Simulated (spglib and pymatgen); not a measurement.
Space group Cm (No. 8); a = 11.9595 Å, b = 3.3799 Å, c = 8.4636 Å, α = γ = 90.00°, β = 134.75°

```json
[
 {"atom": "Sr", "site": "2a", "symmetry": "m", "x": "0.4921", "y": "0.5000", "z": "0.0027"},
 {"atom": "Mg", "site": "2a", "symmetry": "m", "x": "0.1279", "y": "0.5000", "z": "0.4513"},
 {"atom": "Mg", "site": "2a", "symmetry": "m", "x": "0.3214", "y": "0.5000", "z": "0.1797"},
 {"atom": "Mg", "site": "2a", "symmetry": "m", "x": "0.1806", "y": "0.0000", "z": "0.8127"},
 {"atom": "Ge", "site": "2a", "symmetry": "m", "x": "0.3642", "y": "0.0000", "z": "0.5646"},
 {"atom": "N", "site": "2a", "symmetry": "m", "x": "0.2540", "y": "0.0000", "z": "0.6499"},
 {"atom": "N", "site": "2a", "symmetry": "m", "x": "0.2790", "y": "0.5000", "z": "0.3818"},
 {"atom": "N", "site": "2a", "symmetry": "m", "x": "0.0776", "y": "0.5000", "z": "0.8108"},
 {"atom": "N", "site": "2a", "symmetry": "m", "x": "0.4032", "y": "0.0000", "z": "0.1465"}
]
```

Question: What layers does a cut along (001) meet, and what is the surface unit cell?

Answer: Surface mesh 3.380 Å × 6.214 Å, angle 105.8°, area 20.21 Å². The stacking repeats (up to a lateral shift) every 6.010 Å. Layers (atoms within 0.1 Å grouped), per mesh:

| layer | height (Å) | atoms | gap to next (Å) |
|---|---|---|---|
| 1 | 0.00 | N | 0.42 |
| 2 | 0.42 | Mg | 0.68 |
| 3 | 1.10 | Ge | 0.51 |
| 4 | 1.61 | N | 0.97 |
| 5 | 2.58 | N Mg | 1.15 |
| 6 | 3.73 | Sr | 0.86 |
| 7 | 4.60 | N | 0.20 |
| 8 | 4.80 | Mg | 1.21 |

The structure is the DFT-relaxed one (GGA, GGA+U or r2SCAN) of Materials Project entry mp-1218193. By spglib and pymatgen, symprec 0.01 Å.
